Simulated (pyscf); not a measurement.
Structures and frequencies: ωB97X-D3(BJ)/def2-SVP in PySCF.

**Question.** Estimate the classical barrier height and the reaction energy of HO–GaH–OH + H₃C–SiH₂–SiH₃ -> H₃C–GaH–OH + HO–SiH₂–SiH₃ at ωB97M-D3(BJ)/def2-TZVP. The step runs on the singlet surface, breaks Ga–O, C–Si and forms C–Ga, O–Si; take the separated reactants as zero.

**Answer.** ΔE‡ = 19.9 kcal/mol, ΔE = -2.4 kcal/mol. Zero-point energy shifts the barrier by +1.3 kcal/mol. It is a four-centre exchange, with an imaginary mode of 309i cm⁻¹. On the product side the descent ends in an adduct with a Ga–O contact (not fully relaxed), 15.4 kcal/mol under the separated species and 33.2 kcal/mol under the saddle at ωB97X-D3(BJ)/def2-TZVP. What is counted as broken (Ga–O) persists as a longer contact in the product adduct; parting that adduct is a step of its own. At ωB97X-D3(BJ)/def2-TZVP the barrier from the zero used here is 15.8 kcal/mol. HO–SiH₂–SiH₃ lies 27.0 kcal/mol over its isomer H₃Si–O–SiH₃ (electronic energy, ωB97M-D3(BJ)/def2-TZVP). One saddle was located; it need not be the lowest between these sides. Elements up to Kr have no core potential and no relativistic terms here.
